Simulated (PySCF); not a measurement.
Gas-phase reaction: SiH₄ + C₃H₄ (allene) + H₂CSiH₂ = 2 (CH₃)₂Si

Method: PySCF energies plus ideal-gas RRHO corrections (1 bar). † marks an energy on the PBE0/def2-TZVP geometry and frequencies; other levels use their own. CCSD(T) freezes the core. 6-31G* has spherical d functions here. All species are closed-shell singlets. B3LYP is the form with VWN-RPA correlation. No R ln 2 is added for the mirror-image form of (CH₃)₂Si. H₂CSiH₂, (CH₃)₂Si: computed as isolated molecules; such fragments, hydroxides, amides, oligomers or adducts are transient or little studied in the gas. CCSD(T) isn't extrapolated to the basis-set limit; its ΔH°(298 K) is -102.3 kJ in def2-SVP and -118.7 kJ in def2-TZVPP. The harmonic model lacks anharmonicity and excited electronic states, which grow with temperature; levels with a mode under 35 cm⁻¹ are left out. Internal rotation in (CH₃)₂Si is treated as a harmonic vibration of one conformer, which makes the entropy rough.

ΔH° and ΔS° at 298 K: B3LYP/6-31G* -110 kJ, -93 J/K; B3LYP/def2-TZVP† -87 kJ, -98 J/K; CCSD(T)/def2-SVP† -102 kJ, -98 J/K.

Task: With the heat capacities included, give log10 K (1 bar) at 800, 1200, 1600, 1800, 2500 K from B3LYP/6-31G*, B3LYP/def2-TZVP†, CCSD(T)/def2-SVP†.

Result: 
```
T (K)  B3LYP/6-31G*  B3LYP/def2-TZVP†  CCSD(T)/def2-SVP†
-----  ------------  ----------------  -----------------
800             2.4               0.7                1.7
1200            0.1              -1.2               -0.5
1600           -1.1              -2.1               -1.6
1800           -1.5              -2.4               -1.9
2500           -2.3              -3.0               -2.6
```
